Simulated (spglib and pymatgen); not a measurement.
Space group P2₁/c (No. 14); a = 7.908 Å, b = 8.284 Å, c = 8.213 Å, α = γ = 90.00°, β = 114.16°

| atom | site | symmetry | x | y | z |
|---|---|---|---|---|---|
| Cs | 4e | 1 | 0.7236 | 0.1209 | 0.2183 |
| S | 4e | 1 | 0.2578 | 0.1169 | 0.2865 |
| O | 4e | 1 | 0.1737 | 0.0534 | 0.4007 |
| O | 4e | 1 | 0.3939 | 0.2443 | 0.3611 |
| O | 4e | 1 | 0.3060 | 0.9974 | 0.1823 |
| F | 4e | 1 | 0.0815 | 0.2143 | 0.1344 |

Decompose the zone-centre vibrations into irreducible representations and say which are IR or Raman active.

Point group 2/m, 24 atoms in the primitive cell, 72 modes. Γ = 18Ag + 18Bg + 18Au + 18Bu. Acoustic: Au + 2Bu. IR active: 17Au + 16Bu. Raman active: 18Ag + 18Bg. Silent: none. (Labels as in phonopy's character tables, standard setting.)

The structure is the DFT-relaxed one (GGA, GGA+U or r2SCAN) of Materials Project entry mp-622195. (spglib and pymatgen; tolerance 0.01 Å.)
